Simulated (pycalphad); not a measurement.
Effect of Zn content in Sn-Zn

Source of the numbers: pycalphad with the COST 507 light-alloy database (1999); pressure 1 atm. The data set is of 1999 and partly superseded. Phase fractions are per mole of atoms.

Task: One of these alloys has its liquidus at 496 K, its solidus at 472 K, and holds bct (Sn) 0.97, hcp (Zn) 0.03 at 410 K. Which?
(A) Sn-0.2Zn (at.%)
(B) Sn-1.58Zn (at.%)
(C) Sn-0.79Zn (at.%)
(D) Sn-3.16Zn (at.%)

Result: D, Sn-3.16Zn (at.%). The others: Sn-0.2Zn (at.%), liquidus 504, solidus 493; Sn-0.79Zn (at.%), liquidus 503, solidus 472; Sn-1.58Zn (at.%), liquidus 501, solidus 472
